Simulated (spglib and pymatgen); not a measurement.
```
CELL_PARAMETERS angstrom
      7.14786     0.00000     0.00000
      0.00000     6.92354     0.00000
      0.00000     0.00000     5.43044
ATOMIC_POSITIONS crystal
  Lu 0.47469 0.75000 0.36347
  Lu 0.52531 0.25000 0.63653
  Lu 0.02531 0.25000 0.86347
  Lu 0.97469 0.75000 0.13653
  Si 0.11897 0.75000 0.63430
  Si 0.88103 0.25000 0.36570
  Si 0.38103 0.25000 0.13430
  Si 0.61897 0.75000 0.86570
  Pt 0.31589 0.54980 0.90957
  Pt 0.68411 0.45020 0.09043
  Pt 0.18411 0.45020 0.40957
  Pt 0.81589 0.54980 0.59043
  Pt 0.81589 0.95020 0.59043
  Pt 0.18411 0.04980 0.40957
  Pt 0.68411 0.04980 0.09043
  Pt 0.31589 0.95020 0.90957
```

Task: Give the reciprocal lattice vectors (with 2π) and the volume of the Brillouin zone.

Result: rows in 1/Å:
```
0.8790  0.0000  0.0000
0.0000  0.9075  0.0000
0.0000  0.0000  1.1570
```

Zone volume 0.9230 Å⁻³.

Task: How many irreducible k-points remain of a Γ-centred 3×4×4 mesh, with time reversal?

Result: 18 of 48.

The structure is the DFT-relaxed one (GGA, GGA+U or r2SCAN) of Materials Project entry mp-1105597. (spglib and pymatgen; tolerance 0.01 Å.)
